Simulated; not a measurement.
# K3BeF5 (I4/mcm): the host for defect calculations

Before any defect goes in: K3BeF5 (I4/mcm) at rest, and how it screens a charge.

Program: an electronic-structure code. Level of theory: plane-wave PAW DFT, PBEsol; relaxation of the host's cell and atoms; PAW set soft_1, in the first sound run; inputs show where later runs differ. Results are calculated unless marked as measured.

## 1. The structure

It takes space group I4/mcm (No. 140, tetragonal). Conventional cell: a = 7.075 Å, b = 7.075 Å, c = 10.696 Å, α = 90.00°, β = 90.00°, γ = 90.00°. Nearest to K lie 8 F at 2.60 to 2.80 Å. K has 10 F at 2.67 to 2.94 Å nearest. Nearest to Be lie 4 F at 1.56 Å. Nearest to F lie 1 Be at 1.56 Å and 5 K at 2.63 to 2.94 Å. F has 6 K at 2.60 to 2.67 Å nearest. Farther neighbours and most contacts between anions are not listed.

## 2. Host cell relaxation

Lattice and positions are set free, within the symmetry that the program keeps.

cell/input.yaml reads:

```yaml
crystal:
  lattice:
    - [-3.5376058, 3.5376058, 5.3479918]
    - [3.5376058, -3.5376058, 5.3479918]
    - [3.5376058, 3.5376058, -5.3479918]
  atoms:
    - { symbol: K, position: [0.17818147, 0.67818147, 0.85636294] }
    - { symbol: K, position: [0.32181853, 0.17818147, 0.5] }
    - { symbol: K, position: [0.82181853, 0.32181853, 0.14363706] }
    - { symbol: K, position: [0.67818147, 0.82181853, 0.5] }
    - { symbol: K, position: [0.75, 0.75, 0.0] }
    - { symbol: K, position: [0.25, 0.25, 0.0] }
    - { symbol: Be, position: [0.75, 0.25, 0.5] }
    - { symbol: Be, position: [0.25, 0.75, 0.5] }
    - { symbol: F, position: [0.71038412, 0.46136072, 0.5] }
    - { symbol: F, position: [0.03863928, 0.78961588, 0.5] }
    - { symbol: F, position: [0.46136072, 0.96136072, 0.7509766] }
    - { symbol: F, position: [0.21038412, 0.71038412, 0.2490234] }
    - { symbol: F, position: [0.5, 0.5, 0.0] }
    - { symbol: F, position: [0.0, 0.0, 0.0] }
    - { symbol: F, position: [0.78961588, 0.28961588, 0.7509766] }
    - { symbol: F, position: [0.53863928, 0.03863928, 0.2490234] }
    - { symbol: F, position: [0.28961588, 0.53863928, 0.5] }
    - { symbol: F, position: [0.96136072, 0.21038412, 0.5] }
basis:
  ecutwfc: 420
  xc_grid: 2
hamiltonian:
  xc: pbesol
  pseudopotentials: { kind: paw, paw: { folder: soft_1 }, xc_functional: pbe }
kpoints:
  mp_grid: { grid: [6, 6, 6] }
scf:
  occupations: { method: fixed }
  max_iter: 100
relax:
  f_tol: 0.005
  max_steps: 60
  cell: {}
output:
  forces: true
  stress: true
checkpoint:
  write: "../cell.run"
  compress: false
  write_wavefunctions: false
  write_every: 100000
```

Launch:

```bash
$ dft run input.yaml --threads 4 --pin off --max-ram 15073MiB --backend cpu --events-out ev --progress --plain --runs-dir out
```

Numbers of over 12 decimals in the logs are rounded to 6 here.

Output:

```text
[... repeated set-up lines and file paths are left out, and long positions are rounded to six places ...]
Engine: dft, aarch64-unknown-linux-gnu
Pseudopotentials: kind: paw
Pseudopotential: K, paw, valence charge 9, recommended cutoff 420 eV (normal), soft_1/K.paw
Pseudopotential: Be, paw, valence charge 2, recommended cutoff 420 eV (normal), soft_1/Be.paw
Pseudopotential: F, paw, valence charge 7, recommended cutoff 420 eV (normal), soft_1/F.paw
Functional definition: PBEsol
  exchange = pbesol_x
  correlation = pbesol_c
Crystal: 18 atoms, lattice volume = 267.713 Å³
Basis set: ecut = 420 eV, 5285 PW (Γ), exchange–correlation on 100×100×100 points (8 copies of the dense FFT grid, shifted against one another)
Bands: 82, of which v1, the nominal top of the filled ones, is band 64 counted from 1 (63 counted from 0)
Symmetry: 16 space group operations
Space group: I4/mcm (ITA 140), of the structure as read, at distance tolerance 6.4e-5 Å
k-points: 30 of 216
Non-local potential: K, projectors of the file, l = 0: 3, l = 1: 2, l = 2: 2
Non-local potential: Be, projectors of the file, l = 0: 2, l = 1: 2, l = 2: 1
Non-local potential: F, projectors of the file, l = 0: 2, l = 1: 2, l = 2: 1
PAW form: soft (Blöchl's): semilocal exchange-correlation on the pseudo side does not see the compensation charge
PAW frozen core: K, regenerated for the run's functional, and the local potential with it (the file was generated under x = pbe(κ = 0.804, μ = 0.219515), c = pbe(β = 0.066725))
PAW frozen core: Be, regenerated for the run's functional, and the local potential with it (the file was generated under x = pbe(κ = 0.804, μ = 0.219515), c = pbe(β = 0.066725))
PAW frozen core: F, regenerated for the run's functional, and the local potential with it (the file was generated under x = pbe(κ = 0.804, μ = 0.219515), c = pbe(β = 0.066725))
PAW one-centre angular grid: K, 110 points (default); XC on 64 Gauss nodes
PAW one-centre angular grid: Be, 110 points (default); XC on 64 Gauss nodes
PAW one-centre angular grid: F, 110 points (default); XC on 64 Gauss nodes
Initial density: superposition of atomic densities (chi_scale 0.1, normalization cell, long waves kept (reshape's long-wave potential 0.07 eV rms))
Initial wavefunctions: pseudopotential atomic-orbital guess
Functional: x = pbesol(κ = 0.804, μ = 0.123457), c = pbesol(β = 0.046)
SCF iter   1: F=—  HF=-17326.914665 eV  |F-HF|=—  |Δ(HF+E_count)|=         —  Δρ=1.53e-1  dr2=6.23e1  ethr=3.10e-3  ⟨swp⟩=7.0  Hψ=8620  notcnv=0  defer=440
preconditioner: auto → Resta (q_TF=auto, 2.413 Å⁻¹)  ε∞=3.5  [insulator: Δε(μ)=3.225 eV  Ē_g=15.423 eV  n_scr=60 (ndim 8)  ℏωp=24.4 eV  f_vac=0.000  ε∞_Penn≈3.5]
SCF iter   2: F=—  HF=-17309.964952 eV  |F-HF|=—  |Δ(HF+E_count)|=    1.69e1  Δρ=5.74e-2  dr2=7.32e0  ethr=3.10e-3  ⟨swp⟩=4.3  Hψ=6199  notcnv=0  defer=408
SCF iter   3: F=—  HF=-17308.065746 eV  |F-HF|=—  |Δ(HF+E_count)|=    1.90e0  Δρ=1.89e-2  dr2=2.03e0  ethr=3.10e-3  ⟨swp⟩=2.1  Hψ=4483  notcnv=0  defer=238
automatic band count: iteration 3 solves 78 bands in place of 82: the levels show a gap, and the empty bands left out lie too high to hold charge; the band table lists the bands solved (type scf.n_extra_bands for more)
SCF iter   4: F=—  HF=-17307.462036 eV  |F-HF|=—  |Δ(HF+E_count)|=   6.04e-1  Δρ=7.56e-3  dr2=3.80e-1  ethr=1.59e-3  ⟨swp⟩=4.2  Hψ=3985  notcnv=0  defer=338
SCF iter   5: F=—  HF=-17307.340722 eV  |F-HF|=—  |Δ(HF+E_count)|=   1.21e-1  Δρ=2.73e-3  dr2=2.18e-2  ethr=2.97e-4  ⟨swp⟩=3.7  Hψ=4253  notcnv=0  defer=358
SCF iter   6: F=—  HF=-17307.337292 eV  |F-HF|=—  |Δ(HF+E_count)|=   3.43e-3  Δρ=1.38e-3  dr2=3.96e-3  ethr=1.70e-5  ⟨swp⟩=3.2  Hψ=3747  notcnv=0  defer=360
SCF iter   7: F=—  HF=-17307.336847 eV  |F-HF|=—  |Δ(HF+E_count)|=   4.45e-4  Δρ=1.56e-4  dr2=9.88e-5  ethr=3.09e-6  ⟨swp⟩=2.1  Hψ=3701  notcnv=0  defer=360
SCF iter   8: F=—  HF=-17307.336664 eV  |F-HF|=—  |Δ(HF+E_count)|=   1.83e-4  Δρ=3.81e-5  dr2=3.68e-6  ethr=7.72e-8  ⟨swp⟩=2.0  Hψ=4256  notcnv=0  defer=360
SCF iter   9: F=—  HF=-17307.336668 eV  |F-HF|=—  |Δ(HF+E_count)|=   4.99e-6  Δρ=8.96e-6  dr2=1.97e-7  ethr=2.88e-9  ⟨swp⟩=2.0  Hψ=3622  notcnv=0  defer=360
SCF iter  10: F=-17307.336669 eV  HF=-17307.336669 eV  |F-HF|=3.79e-9  |Δ(HF+E_count)|=   1.05e-7  Δρ=2.01e-6  dr2=8.86e-9  ethr=7.81e-11  ⟨swp⟩=4.0  Hψ=7026  notcnv=0
SCF 1 converged in 10 iterations: F = -17307.336669 eV  dr2 = 8.86e-9
  greatest PAW one-centre occupation: 0.987 electrons in one spin orbital (limit 2), on the K atom at site 3 (counted from 0), in its partial waves of l = 0
relax step   1: F+E_penalty+E_count = -17307.33666860 eV  Δ(F+E_penalty+E_count) = +0.000e0 eV  max|allowed force component| = 1.809e-2 eV/Å  Δτ_max = 0.0000 Å  P = +0.302 GPa  Ω = 267.713 Å³  (10 SCF iters, dr2 threshold 1.00e-7 eV, accepted)
[... the SCF cycles and remarks between the steps are left out from here to the last step ...]
relax step   2: F+E_penalty+E_count = -17307.33351410 eV  Δ(F+E_penalty+E_count) = +3.154e-3 eV  max|allowed force component| = 1.319e-2 eV/Å  Δτ_max = 0.0211 Å  P = -0.113 GPa  Ω = 271.487 Å³  energy of the carried Pulay correction = -6.123e-3 eV  (7 SCF iters, dr2 threshold 4.29e-7 eV, accepted)
relax step   3: F+E_penalty+E_count = -17307.33625408 eV  Δ(F+E_penalty+E_count) = -2.740e-3 eV  max|allowed force component| = 6.239e-3 eV/Å  Δτ_max = 0.0064 Å  P = +0.010 GPa  Ω = 270.287 Å³  energy of the carried Pulay correction = -4.186e-3 eV  (7 SCF iters, dr2 threshold 3.53e-8 eV, accepted)
relax step   4: F+E_penalty+E_count = -17307.33635098 eV  Δ(F+E_penalty+E_count) = -9.689e-5 eV  max|allowed force component| = 2.900e-3 eV/Å  Δτ_max = 0.0004 Å  P = +0.010 GPa  Ω = 270.239 Å³  energy of the carried Pulay correction = -4.109e-3 eV  (5 SCF iters, dr2 threshold 2.43e-9 eV, accepted)
relax step   5: F+E_penalty+E_count = -17307.34069139 eV  Δ(F+E_penalty+E_count) = -4.340e-3 eV  max|allowed force component| = 3.054e-3 eV/Å  Δτ_max = 0.0000 Å  P = +0.047 GPa  Ω = 270.239 Å³  stress off target by 5.78e-2 GPa  SCF on the basis re-selected at this cell (its energy is not comparable with the rows above)  (5 SCF iters)
relax step   6: F+E_penalty+E_count = -17307.34027089 eV  Δ(F+E_penalty+E_count) = +4.205e-4 eV  max|allowed force component| = 7.939e-4 eV/Å  Δτ_max = 0.0004 Å  P = +0.001 GPa  Ω = 270.525 Å³  energy of the carried Pulay correction = -4.642e-4 eV  (6 SCF iters, dr2 threshold 8.37e-9 eV, accepted)
iter 1 solved again at ethr=6.54e-9 eV; its pass at ethr=3.10e-3 eV (dr2=8.37e-6 eV) is discarded
SCF iter   1: F=—  HF=-17307.340722 eV  |F-HF|=—  |Δ(HF+E_count)|=         —  Δρ=7.92e-6  dr2=2.47e-8  ethr=6.54e-9  ⟨swp⟩=3.4  Hψ=15423  notcnv=0  defer=479
SCF iter   2: F=—  HF=-17307.340720 eV  |F-HF|=—  |Δ(HF+E_count)|=   2.05e-6  Δρ=3.34e-6  dr2=7.07e-9  ethr=1.93e-11  ⟨swp⟩=2.0  Hψ=4028  notcnv=0  defer=479
SCF iter   3: F=—  HF=-17307.340720 eV  |F-HF|=—  |Δ(HF+E_count)|=   3.16e-8  Δρ=1.55e-6  dr2=9.69e-10  ethr=5.52e-12  ⟨swp⟩=2.0  Hψ=2926  notcnv=0  defer=479
SCF iter   4: F=-17307.340720 eV  HF=-17307.340720 eV  |F-HF|=6.91e-11  |Δ(HF+E_count)|=   7.05e-9  Δρ=2.58e-7  dr2=1.06e-10  ethr=1.00e-12  ⟨swp⟩=2.0  Hψ=8082  notcnv=0
SCF 7 converged in 4 iterations: F = -17307.340720 eV  dr2 = 1.06e-10
relax step   7: F+E_penalty+E_count = -17307.34071999 eV  Δ(F+E_penalty+E_count) = -4.491e-4 eV  max|allowed force component| = 7.705e-4 eV/Å  Δτ_max = 0.0000 Å  P = +0.003 GPa  Ω = 270.525 Å³  stress off target by 4.82e-3 GPa  SCF on the basis re-selected at this cell (its energy is not comparable with the rows above)  (4 SCF iters)
basis re-selected at this cell: Δ(F+E_penalty+E_count) = -4.491e-4 eV, ΔP = +0.002 GPa vs the last step (what re-selecting the basis moved, of the pressure what is left beyond the Pulay correction that the steps carried, after the strain that the cell walked [...]
SCF converged after 4 iterations
Free energy (F): -17307.340720 eV
Harris-Foulkes:  -17307.340720 eV  (|F-HF|=6.91e-11)
Internal energy: -17307.340720 eV  (E = F + TS)
E sigma→0 (E₀):  -17307.340720 eV
Fermi energy:    1.935463 eV
--- Per-component energies (eV) ---
  E_band       = -912.502026
  E_kinetic    = 3554.621569
  E_local      = -8941.180254  (includes V_loc(G=0)·N_el)
  E_nonlocal   = 964.057214
  E_hartree    = 3216.575782
  E_xc         = -1608.355955
  E_vxc        = -2014.356673  (∫ρ·V_xc dr)
  E_paw        = -6666.749238  (= ΣΔE_a)
  E_vpaw       = -908.802446  (= ΣTr[D̂ρ^β])
  E_aug_tail   = 0.006941  (compensation charges beyond the density's cutoff)
  E_ewald      = -7827.407581
  E_core_change = 1.090801  (= ΣΔE_core)
  E_smearing   = -0.000000  (= −TS)
  E_closure    = 0.000000  (closes the sum)
  Σ components = -17307.340720   (vs F -17307.340720, Δ=0.00e0)
--- Forces (eV/Å), atoms counted from 1 ---
  atom   1  K     -0.00014950    -0.00014950     0.00000000
  atom   2  K     -0.00014950     0.00014950     0.00000000
  atom   3  K      0.00014950     0.00014950     0.00000000
  atom   4  K      0.00014950    -0.00014950     0.00000000
  atom   5  K     -0.00000000     0.00000000     0.00000000
  atom   6  K     -0.00000000    -0.00000000     0.00000000
  atom   7  Be     0.00000000     0.00000000     0.00000000
  atom   8  Be     0.00000000     0.00000000     0.00000000
  atom   9  F     -0.00077048     0.00077048    -0.00047055
  atom  10  F     -0.00077048     0.00077048     0.00047055
  atom  11  F     -0.00077048    -0.00077048    -0.00047055
  atom  12  F      0.00077048     0.00077048    -0.00047055
  atom  13  F      0.00000000     0.00000000    -0.00000000
  atom  14  F      0.00000000     0.00000000     0.00000000
  atom  15  F     -0.00077048    -0.00077048     0.00047055
  atom  16  F      0.00077048     0.00077048     0.00047055
  atom  17  F      0.00077048    -0.00077048     0.00047055
  atom  18  F      0.00077048    -0.00077048    -0.00047055
  max |Σ_I F_I| component: 4.34e-19 eV/Å
--- Stress (GPa, compression-positive) ---
        0.001610      -0.000000       0.000000
       -0.000000       0.001610      -0.000000
       -0.000000      -0.000000       0.004816
  P = ⅓ Tr σ = 0.0027 GPa (0.027 kbar)
--- Relaxed structure (5 steps of the walk, 5 accepted, 2 SCFs on fresh bases) ---
  F+E_penalty+E_count = -17307.34071999 eV   max|allowed force component| = 7.705e-4 eV/Å   (the final SCF, on the basis selected at the relaxed cell)
  cell:  # Å, volume = 270.5246 Å³
    - [-3.549122, 3.549122, 5.369143]
    - [3.549122, -3.549122, 5.369143]
    - [3.549122, 3.549122, -5.369143]
  atoms:
    - { symbol: K, position: [0.179650, 0.679650, 0.859300] }
    - { symbol: K, position: [0.320350, 0.179650, 0.5] }
    - { symbol: K, position: [0.820350, 0.320350, 0.140700] }
    - { symbol: K, position: [0.679650, 0.820350, 0.5] }
    - { symbol: K, position: [0.750000, 0.750000, 0] }
    - { symbol: K, position: [0.25, 0.25, 0] }
    - { symbol: Be, position: [0.750000, 0.250000, 0.500000] }
    - { symbol: Be, position: [0.250000, 0.750000, 0.500000] }
    - { symbol: F, position: [0.711222, 0.460807, 0.5] }
    - { symbol: F, position: [0.039193, 0.788778, 0.500000] }
    - { symbol: F, position: [0.460807, 0.960807, 0.749585] }
    - { symbol: F, position: [0.211222, 0.711222, 0.250415] }
    - { symbol: F, position: [0.5, 0.5, 0] }
    - { symbol: F, position: [0, 0, 0] }
    - { symbol: F, position: [0.788778, 0.288778, 0.749585] }
    - { symbol: F, position: [0.539193, 0.039193, 0.250415] }
    - { symbol: F, position: [0.288778, 0.539193, 0.5] }
    - { symbol: F, position: [0.960807, 0.211222, 0.5] }
```

Wall time 60 s (4 threads of Arm Neoverse V2, shared host); peak memory 1 GiB.

The steps of the relaxation:

| step | energy less that of the first step (eV) | largest force component (eV/Å) | pressure (GPa) | volume (Å³) |
| --- | --- | --- | --- | --- |
| 1 | 0.0000 | 0.0181 | 0.30 | 267.71 |
| 2 | 0.0032 | 0.0132 | -0.11 | 271.49 |
| 3 | 0.0004 | 0.0062 | 0.01 | 270.29 |
| 4 | 0.0003 | 0.0029 | 0.01 | 270.24 |
| 5 | -0.0040 | 0.0031 | 0.05 | 270.24 |
| 6 | -0.0036 | 0.0008 | 0.00 | 270.52 |
| 7* | -0.0041 | 0.0008 | 0.00 | 270.52 |

Relaxation steps marked * repeat the geometry before them on a plane-wave basis chosen anew for their cell, so energy and pressure can jump there. The log counts 2 steps on a newly chosen plane-wave basis, not all of them marked here; energy and pressure can jump at such steps.

The run keeps the 16 symmetry operations that it works with, so distortions that break them were not tested.

| conventional cell, symmetrised | before | after | change |
| --- | --- | --- | --- |
| a (Å) | 7.075 | 7.098 | +0.3 % |
| b (Å) | 7.075 | 7.098 | +0.3 % |
| c (Å) | 10.696 | 10.738 | +0.4 % |
| volume (Å³/atom) | 14.87 | 15.03 | +1.1 % |

The atoms that moved most (Å, as changes of fractional coordinates times the final cell):

| atom | dx | dy | dz | length |
| --- | --- | --- | --- | --- |
| K1 | 0.010 | 0.010 | 0.000 | 0.015 |
| K4 | -0.010 | 0.010 | 0.000 | 0.015 |
| K3 | -0.010 | -0.010 | 0.000 | 0.015 |
| K2 | 0.010 | -0.010 | 0.000 | 0.015 |
| F15 | -0.005 | -0.005 | -0.002 | 0.007 |
| F17 | 0.005 | -0.005 | -0.002 | 0.007 |
| F12 | 0.005 | 0.005 | 0.002 | 0.007 |
| F9 | -0.005 | 0.005 | 0.002 | 0.007 |

This step gave:

```
pressure : 0.002679 GPa
```

The relaxation ends with a largest force component of 7.7e-4 eV/Å and a pressure of 0.00 GPa.

(Part 1 of 3 ends here.)

[Logs are printed without paths, hosts, clocks, repeated set-up lines and the standing remarks that a program may print on its own settings, such as how far it seeks lower states.]

[Hosts, paths, dates, database ids (printed as entryN), source tags and the programs' standing remarks are cut or masked in the printed files.]

[Runs of the host that timed out are not shown.]

[For some hosts the program warned that the k-mesh of the response run may be too coarse for force constants and the static dielectric constant; such warnings are not always shown.]
